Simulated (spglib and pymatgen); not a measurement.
**Rb$_{3}$NiF$_{7}$ in P4/mbm**

Space group P4/mbm (No. 127); a = b = 7.9093 Å, c = 5.8324 Å, α = β = γ = 90.00°

```csv
atom,site,symmetry,x,y,z
Rb,4h,m.2m,0.3105,0.1895,0.5000
Rb,2a,4/m..,0.0000,0.0000,0.0000
Ni,2d,m.mm,0.0000,0.5000,0.0000
F,8k,..m,0.1117,0.3883,0.2181
F,2b,4/m..,0.5000,0.5000,0.5000
F,4g,m.2m,0.3406,0.1594,0.0000
```

Q: List all atoms of the conventional cell.

A: 22 atoms, in fractional coordinates:

```json
[
 {"atom": "Rb", "x": "0.1895", "y": "0.6895", "z": "0.5000"},
 {"atom": "Rb", "x": "0.3105", "y": "0.1895", "z": "0.5000"},
 {"atom": "Rb", "x": "0.6895", "y": "0.8105", "z": "0.5000"},
 {"atom": "Rb", "x": "0.8105", "y": "0.3105", "z": "0.5000"},
 {"atom": "Rb", "x": "0.0000", "y": "0.0000", "z": "0.0000"},
 {"atom": "Rb", "x": "0.5000", "y": "0.5000", "z": "0.0000"},
 {"atom": "Ni", "x": "0.0000", "y": "0.5000", "z": "0.0000"},
 {"atom": "Ni", "x": "0.5000", "y": "0.0000", "z": "0.0000"},
 {"atom": "F", "x": "0.1117", "y": "0.3883", "z": "0.2181"},
 {"atom": "F", "x": "0.1117", "y": "0.3883", "z": "0.7819"},
 {"atom": "F", "x": "0.3883", "y": "0.8883", "z": "0.2181"},
 {"atom": "F", "x": "0.3883", "y": "0.8883", "z": "0.7819"},
 {"atom": "F", "x": "0.6117", "y": "0.1117", "z": "0.2181"},
 {"atom": "F", "x": "0.6117", "y": "0.1117", "z": "0.7819"},
 {"atom": "F", "x": "0.8883", "y": "0.6117", "z": "0.2181"},
 {"atom": "F", "x": "0.8883", "y": "0.6117", "z": "0.7819"},
 {"atom": "F", "x": "0.0000", "y": "0.0000", "z": "0.5000"},
 {"atom": "F", "x": "0.5000", "y": "0.5000", "z": "0.5000"},
 {"atom": "F", "x": "0.1594", "y": "0.6594", "z": "0.0000"},
 {"atom": "F", "x": "0.3406", "y": "0.1594", "z": "0.0000"},
 {"atom": "F", "x": "0.6594", "y": "0.8406", "z": "0.0000"},
 {"atom": "F", "x": "0.8406", "y": "0.3406", "z": "0.0000"}
]
```

The structure is the DFT-relaxed one (GGA, GGA+U or r2SCAN) of Materials Project entry mp-17362. (spglib and pymatgen; tolerance 0.01 Å.)
